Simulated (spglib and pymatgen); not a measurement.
```yaml
crystal:
  lattice:
    - [4.97805, 0.00000, 0.00000]
    - [0.07738, 6.59189, 0.00000]
    - [0.12244, 0.77615, 8.66017]
  atoms:
    - { symbol: Li, position: [0.50000, 0.00000, 0.50000] }
    - { symbol: In, position: [0.50000, 0.50000, 0.50000] }
    - { symbol: I, position: [0.52020, 0.80450, 0.15620] }
    - { symbol: I, position: [0.47980, 0.19550, 0.84380] }
    - { symbol: I, position: [0.01050, 0.28250, 0.23900] }
    - { symbol: I, position: [0.98950, 0.71750, 0.76100] }
    - { symbol: O, position: [0.74440, 0.62360, 0.07080] }
    - { symbol: O, position: [0.25560, 0.37640, 0.92920] }
    - { symbol: O, position: [0.71030, 0.04020, 0.10170] }
    - { symbol: O, position: [0.28970, 0.95980, 0.89830] }
    - { symbol: O, position: [0.22540, 0.48780, 0.30650] }
    - { symbol: O, position: [0.77460, 0.51220, 0.69350] }
    - { symbol: O, position: [0.21760, 0.06540, 0.30570] }
    - { symbol: O, position: [0.78240, 0.93460, 0.69430] }
    - { symbol: O, position: [0.64260, 0.76720, 0.36190] }
    - { symbol: O, position: [0.35740, 0.23280, 0.63810] }
    - { symbol: O, position: [0.75780, 0.26890, 0.39800] }
    - { symbol: O, position: [0.24220, 0.73110, 0.60200] }
```

### Question
Compute the reciprocal basis b1, b2, b3 (a_i·b_j = 2π δ_ij).

### Answer
rows in 1/Å:
```
 1.2622  -0.0148  -0.0165
 0.0000   0.9532  -0.0854
 0.0000   0.0000   0.7255
```

Zone volume 0.8729 Å⁻³.

### Question
How many irreducible k-points remain of a Γ-centred 8×6×4 mesh, with time reversal?

### Answer
100 of 192.

Structure: Materials Project mp-973966, relaxed with DFT. Worked out with spglib and pymatgen to 0.01 Å.
